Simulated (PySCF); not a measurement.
Gas-phase reaction: SnHCl₃ + H₂ + SnF₄ → 2 SnF₂ + 3 HCl

Energies from PySCF, thermal terms from the rigid-rotor harmonic-oscillator model, ideal gas at 1 bar. † marks an energy on the PBE0/def2-TZVP geometry and frequencies; other levels use their own. MP2 and CCSD(T) freeze the core. All species are closed-shell singlets. Sn: scalar-relativistic def2 core potential, no spin-orbit coupling. SnHCl₃: computed as isolated molecules; such fragments, hydroxides, amides, oligomers or adducts are transient or little studied in the gas. MP2 isn't extrapolated to the basis-set limit; its ΔH°(298 K) is 128.1 kJ in def2-SVP and 87.6 kJ in def2-TZVPP. CCSD(T) isn't extrapolated to the basis-set limit; its ΔH°(298 K) is 90.3 kJ in def2-SVP and 87.2 kJ in def2-TZVPP. The harmonic model lacks anharmonicity and excited electronic states, which grow with temperature; levels with a mode under 35 cm⁻¹ are left out. Soft modes under 120 cm⁻¹ make the harmonic entropy rough for SnHCl₃.

```json
[
 {"level": "BLYP/def2-TZVP†", "ΔE electronic, kJ": "-12", "ΔH°(298 K), kJ": "-14", "ΔS°(298 K), J/K": "324", "ΔG°(1800 K), kJ": "-552"},
 {"level": "CCSD(T)/def2-TZVPP†", "ΔE electronic, kJ": "88", "ΔH°(298 K), kJ": "87", "ΔS°(298 K), J/K": "324", "ΔG°(1800 K), kJ": "-452"},
 {"level": "MP2/def2-SVP†", "ΔE electronic, kJ": "129", "ΔH°(298 K), kJ": "128", "ΔS°(298 K), J/K": "324", "ΔG°(1800 K), kJ": "-411"},
 {"level": "MP2/def2-TZVPP†", "ΔE electronic, kJ": "89", "ΔH°(298 K), kJ": "88", "ΔS°(298 K), J/K": "324", "ΔG°(1800 K), kJ": "-451"},
 {"level": "PBE/def2-SVP", "ΔE electronic, kJ": "61", "ΔH°(298 K), kJ": "61", "ΔS°(298 K), J/K": "318", "ΔG°(1800 K), kJ": "-466"},
 {"level": "PBE/def2-TZVP†", "ΔE electronic, kJ": "45", "ΔH°(298 K), kJ": "44", "ΔS°(298 K), J/K": "324", "ΔG°(1800 K), kJ": "-494"},
 {"level": "PBE0/def2-SVP†", "ΔE electronic, kJ": "77", "ΔH°(298 K), kJ": "75", "ΔS°(298 K), J/K": "324", "ΔG°(1800 K), kJ": "-463"},
 {"level": "PBE0/def2-TZVP", "ΔE electronic, kJ": "82", "ΔH°(298 K), kJ": "81", "ΔS°(298 K), J/K": "324", "ΔG°(1800 K), kJ": "-458"},
 {"level": "r2SCAN/def2-TZVP†", "ΔE electronic, kJ": "103", "ΔH°(298 K), kJ": "101", "ΔS°(298 K), J/K": "324", "ΔG°(1800 K), kJ": "-437"},
 {"level": "ωB97M-V/def2-TZVP†", "ΔE electronic, kJ": "91", "ΔH°(298 K), kJ": "89", "ΔS°(298 K), J/K": "324", "ΔG°(1800 K), kJ": "-449"}
]
```
ΔH° is lowest at BLYP/def2-TZVP† and highest at MP2/def2-SVP†. No reference value is set beside these.
